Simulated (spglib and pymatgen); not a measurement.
Space group Pc (No. 7); a = 5.0546 Å, b = 5.6619 Å, c = 7.8754 Å, α = γ = 90.00°, β = 129.25°

```json
[
 {"atom": "Li", "site": "2a", "symmetry": "1", "x": "0.7605", "y": "0.1626", "z": "0.7498"},
 {"atom": "Fe", "site": "2a", "symmetry": "1", "x": "0.0087", "y": "0.3393", "z": "0.4983"},
 {"atom": "Si", "site": "2a", "symmetry": "1", "x": "0.5076", "y": "0.3349", "z": "0.0014"},
 {"atom": "O", "site": "2a", "symmetry": "1", "x": "0.6615", "y": "0.6011", "z": "0.0221"},
 {"atom": "O", "site": "2a", "symmetry": "1", "x": "0.3947", "y": "0.2093", "z": "0.7743"},
 {"atom": "O", "site": "2a", "symmetry": "1", "x": "0.7959", "y": "0.1789", "z": "0.2237"},
 {"atom": "O", "site": "2a", "symmetry": "1", "x": "0.1632", "y": "0.6362", "z": "0.4810"}
]
```

**Question.** Decompose the zone-centre vibrations into irreducible representations and say which are IR or Raman active.

**Answer.** Point group m, 14 atoms in the primitive cell, 42 modes. Γ = 21A' + 21A''. Acoustic: 2A' + A''. IR active: 19A' + 20A''. Raman active: 19A' + 20A''. Silent: none. (Labels as in phonopy's character tables, standard setting.)

Coordinates from mp-756984 of the Materials Project (computed, not measured). (spglib and pymatgen; tolerance 0.01 Å.)
